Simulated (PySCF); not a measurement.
Gas-phase reaction: 4 InH + H2O → 2 InH3 + In2O

Computed with PySCF (xtb for GFN2) and rigid-rotor harmonic-oscillator thermochemistry at 1 bar. † marks an energy on the PBE0/def2-TZVP geometry and frequencies; other levels use their own. All species are closed-shell singlets. In: scalar-relativistic def2 core potential, no spin-orbit coupling. InH, InH3: computed as isolated molecules; such fragments, hydroxides, amides, oligomers or adducts are transient or little studied in the gas.

| level | ΔH°(298 K), kJ |
|---|---|
| GFN2-xTB | -91 |
| HF/def2-TZVP† | ___ |
| M06-2X/def2-TZVP† | -218 |
| PBE/def2-SVP | ___ |
| PBE/def2-TZVP† | -214 |
| LDA/def2-TZVP† | ___ |

Question: Some entries are withheld; supply them.

Answer: 
- HF/def2-TZVP†, ΔH°(298 K), kJ: -161
- PBE/def2-SVP, ΔH°(298 K), kJ: -220
- LDA/def2-TZVP†, ΔH°(298 K), kJ: -292
